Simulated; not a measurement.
Input file for the program: R-PBE0/def2-TZVPP on C2H6O2 (SMILES OCCO).

Input for the program:
```yaml
crystal:
  periodic: [false, false, false]
  atoms:
    - {symbol: O, position_ang: [1.47718964, -0.14531670, -0.78749057]}
    - {symbol: C, position_ang: [0.52565204, -0.61625909, 0.15270384]}
    - {symbol: C, position_ang: [-0.60458247, 0.35919866, 0.42904400]}
    - {symbol: O, position_ang: [-1.26788885, 0.81885965, -0.73711292]}
    - {symbol: H, position_ang: [1.65981679, 0.78377097, -0.60818684]}
    - {symbol: H, position_ang: [0.12612753, -1.54271426, -0.27070254]}
    - {symbol: H, position_ang: [1.00047834, -0.87432151, 1.10964295]}
    - {symbol: H, position_ang: [-0.21411278, 1.25621168, 0.91902704]}
    - {symbol: H, position_ang: [-1.30613083, -0.11480508, 1.12970416]}
    - {symbol: H, position_ang: [-1.39654940, 0.07537571, -1.33662908]}
basis:
  gaussian:
    orbitals: def2-TZVPP
hamiltonian:
  xc: {name: PBE0}
scf: {lower_state_search: off}
```

The head of its log:

```
WARN dft: RAYON_NUM_THREADS=2 ignored (pool sized by the plan → 2); use --threads N
Functional definition: PBE0
these checks for a lower state are left out or cut short: stability, starts, cluster_reference, orbital_swaps, neighbouring_geometries, increment
integrals: 0.09 GiB planned
1016 factors; their error is unknown
mean field: 0.98 GiB planned
mean field evaluation 1: about -6254.2777 eV, gradient 6.1e1 eV
mean field evaluation 2: about -6249.3859 eV, gradient 8.1e1 eV
```

### Question
Give the final energy of this run.

### Answer
-230.0937 hartree.
